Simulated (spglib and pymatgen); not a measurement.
**Ba$_{4}$Li$_{2}$(CdAs$_{2}$)$_{3}$ structure problem**

Space group Cmcm (No. 63); a = 4.664 Å, b = 20.636 Å, c = 17.375 Å, α = β = γ = 90.00°

```tsv
atom	site	symmetry	x	y	z
Ba	8f	m..	0.0000	0.0166	0.6216
Ba	8f	m..	0.0000	0.1732	0.0697
Li	4c	m2m	0.0000	0.1491	0.7500
Li	4c	m2m	0.0000	0.5639	0.2500
Cd	8f	m..	0.0000	0.3510	0.1234
Cd	4c	m2m	0.0000	0.7039	0.2500
As	8f	m..	0.0000	0.2196	0.6176
As	8f	m..	0.0000	0.5603	0.0133
As	4c	m2m	0.0000	0.4319	0.2500
As	4c	m2m	0.0000	0.1195	0.2500
```

Primitive lattice vectors (Å):
```
  2.3322  -10.3182    0.0000
  2.3322   10.3182    0.0000
  0.0000    0.0000   17.3745
```

Compute the reciprocal basis b1, b2, b3 (a_i·b_j = 2π δ_ij).

rows in 1/Å:
```
 1.3471  -0.3045   0.0000
 1.3471   0.3045   0.0000
 0.0000   0.0000   0.3616
```

Zone volume 0.2966 Å⁻³.

Reduce the Γ-centred 10×10×4 Monkhorst–Pack mesh by symmetry and time reversal: how many points are left?

93 of 400.

Structure: Materials Project mp-1192557, relaxed with DFT. By spglib and pymatgen, symprec 0.01 Å.
